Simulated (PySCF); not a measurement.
A structure optimised at B3LYP-D3(BJ)/def2-SVP, used in a PySCF frequency run:

```xyz
11

Be     0.0000     0.0000    -1.7394
H      0.0000     0.0000    -3.0678
N      0.0000     0.0000    -0.2308
C      1.2086     0.0000     0.5714
C     -1.2086     0.0000     0.5714
H      1.2667     0.8912     1.2285
H      1.2667    -0.8912     1.2285
H      2.1085     0.0000    -0.0652
H     -1.2667    -0.8912     1.2285
H     -1.2667     0.8912     1.2285
H     -2.1085     0.0000    -0.0652
```
Charge 0, spin multiplicity 1.

Task: Write its SMILES, formula and point group.

Result: [BeH][N](C)C, C2H7BeN, C2v

Task: What are its rotational constants (standard atomic weights)?

Result: 9.4067, 9.2867, 4.9673 GHz
